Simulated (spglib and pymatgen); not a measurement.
```cif
data_Tb20Tl12
_chemical_formula_sum 'Tb20 Tl12'
_space_group_name_H-M_alt 'I4/mcm'
_space_group_IT_number 140
_space_group_name_Hall '-I 4 2c'
_cell_length_a 12.21403
_cell_length_b 12.21403
_cell_length_c 6.22922
_cell_angle_alpha 90.000
_cell_angle_beta 90.000
_cell_angle_gamma 90.000
loop_
_atom_site_label
_atom_site_type_symbol
_atom_site_symmetry_multiplicity
_atom_site_Wyckoff_symbol
_atom_site_fract_x
_atom_site_fract_y
_atom_site_fract_z
_atom_site_occupancy
Tb1 Tb 16 k 0.21711 0.08282 0.00000 1
Tb2 Tb 4 b 0.00000 0.50000 0.25000 1
Tl1 Tl 8 h 0.16138 0.33862 0.00000 1
Tl2 Tl 4 a 0.00000 0.00000 0.25000 1
```

Task: Decompose the zone-centre vibrations into irreducible representations and say which are IR or Raman active.

Result: Point group 4/mmm, 16 atoms in the primitive cell, 48 modes. Γ = 3A1g + 4A2g + 3B1g + 4B2g + 5Eg + A1u + 4A2u + 2B1u + B2u + 8Eu. Acoustic: A2u + Eu. IR active: 3A2u + 7Eu. Raman active: 3A1g + 3B1g + 4B2g + 5Eg. Silent: 4A2g + A1u + 2B1u + B2u. (Labels as in phonopy's character tables, standard setting.)

The structure is the DFT-relaxed one (GGA, GGA+U or r2SCAN) of Materials Project entry mp-1188772. Worked out with spglib and pymatgen to 0.01 Å.
